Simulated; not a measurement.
## MgS: a form to analyse

MgS: cubic, a = 3.2754 Å, b = 3.2754 Å, c = 3.2754 Å, α = 90.00°, β = 90.00°, γ = 90.00°.

Compute d for (1 2 -2) and (3 -2 3) and their interplanar angle.

d(1 2 -2) = 1.092 Å, d(3 -2 3) = 0.698 Å, angle between normals 119.8°; both lie in the zone [2 -9 -8].

Compute d for (232) and (3 2 -1) and their interplanar angle.

d(232) = 0.794 Å, d(3 2 -1) = 0.875 Å, angle between normals 49.6°; both lie in the zone [-7 8 -5].

Compute d for (0 3 -1) and (2 -2 3) and their interplanar angle.

d(0 3 -1) = 1.036 Å, d(2 -2 3) = 0.794 Å, angle between normals 133.7°; both lie in the zone [7 -2 -6].

Cell and atoms are relaxed ones (PBE, not spin-polarised, no dispersion term). The cell is a decorated prototype, which may or may not be a known phase. (spglib and pymatgen; tolerance 0.01 Å.)
